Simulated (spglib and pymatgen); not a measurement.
```cif
data_Pd6S8Sm2
_chemical_formula_sum 'Sm2 Pd6 S8'
_space_group_name_H-M_alt 'Pm-3n'
_space_group_IT_number 223
_space_group_name_Hall '-P 4n 2 3'
_cell_length_a 6.70587
_cell_length_b 6.70587
_cell_length_c 6.70587
_cell_angle_alpha 90.000
_cell_angle_beta 90.000
_cell_angle_gamma 90.000
loop_
_atom_site_label
_atom_site_type_symbol
_atom_site_symmetry_multiplicity
_atom_site_Wyckoff_symbol
_atom_site_fract_x
_atom_site_fract_y
_atom_site_fract_z
_atom_site_occupancy
Sm1 Sm 2 a 0.00000 0.00000 0.00000 1
Pd1 Pd 6 d 0.00000 0.25000 0.50000 1
S1 S 8 e 0.25000 0.25000 0.25000 1
```

### Question
Compute the powder pattern for Cu Kα radiation (λ = 1.54184 Å).

### Answer
Simulated powder pattern, Cu Kα, λ = 1.54184 Å (kinematic, ideal powder, no thermal factors, no anomalous dispersion; the 30 strongest lines at most, above 1 %, up to 2θ = 90°):

```tsv
2θ (°)	d (Å)	I/Imax (%)	hkl
18.71	4.742	4.0	(110)
26.59	3.353	9.3	(200)
29.79	2.999	93	(210)
32.71	2.738	100	(211)
37.95	2.371	14	(220)
42.64	2.121	1.2	(310)
46.94	1.936	16	(222)
48.98	1.860	22	(320)
50.95	1.792	56	(321)
54.75	1.676	30	(400)
61.88	1.499	4.2	(420)
63.58	1.463	19	(421)
65.26	1.430	13	(332)
68.55	1.369	4.7	(422)
76.50	1.245	17	(432)+(520)
78.05	1.224	16	(521)
81.13	1.185	19	(440)
87.22	1.118	2.0	(442)+(600)
88.74	1.102	3.9	(610)
```

The structure is the DFT-relaxed one (GGA, GGA+U or r2SCAN) of Materials Project entry mp-1106349. Worked out with spglib and pymatgen to 0.01 Å.
